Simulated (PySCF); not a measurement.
Gas-phase reaction: 6 AlH(CH3)2 + C3H4 (propyne) → 5 Al(CH3)3 + AlH

Method: PySCF energies plus ideal-gas RRHO corrections (1 bar). † marks an energy on the PBE0/def2-TZVP geometry and frequencies; other levels use their own. MP2 freezes the core. 6-31G* has spherical d functions here. All species are closed-shell singlets. Methyl groups turn as free rotors in AlH(CH3)2, Al(CH3)3. AlH(CH3)2: computed as isolated molecules; such fragments, hydroxides, amides, oligomers or adducts are transient or little studied in the gas. MP2 isn't extrapolated to the basis-set limit; its ΔH°(298 K) is -221.1 kJ in def2-SVP and -249.5 kJ in def2-TZVPP. The harmonic model lacks anharmonicity and excited electronic states, which grow with temperature; levels with a mode under 35 cm⁻¹ are left out.

ΔH° and ΔS° at 298 K: BLYP/def2-TZVP† -212 kJ, -185 J/K; HF/6-31G* -202 kJ, -186 J/K; HF/def2-TZVP† -192 kJ, -185 J/K; MP2/def2-TZVPP† -249 kJ, -185 J/K; PBE/def2-SVP -251 kJ, -185 J/K.

Task: With the heat capacities included, give log10 K (1 bar) at 600, 800, 1000, 1200, 2500 K from BLYP/def2-TZVP†, HF/6-31G*, HF/def2-TZVP†, MP2/def2-TZVPP†, PBE/def2-SVP.

Result: 
```tsv
T (K)	BLYP/def2-TZVP†	HF/6-31G*	HF/def2-TZVP†	MP2/def2-TZVPP†	PBE/def2-SVP
600	8.8	7.9	7.0	12.0	12.2
800	4.2	3.5	2.8	6.6	6.7
1000	1.4	0.8	0.3	3.3	3.4
1200	-0.5	-1.0	-1.4	1.1	1.2
2500	-5.4	-5.7	-5.9	-4.7	-4.6
```
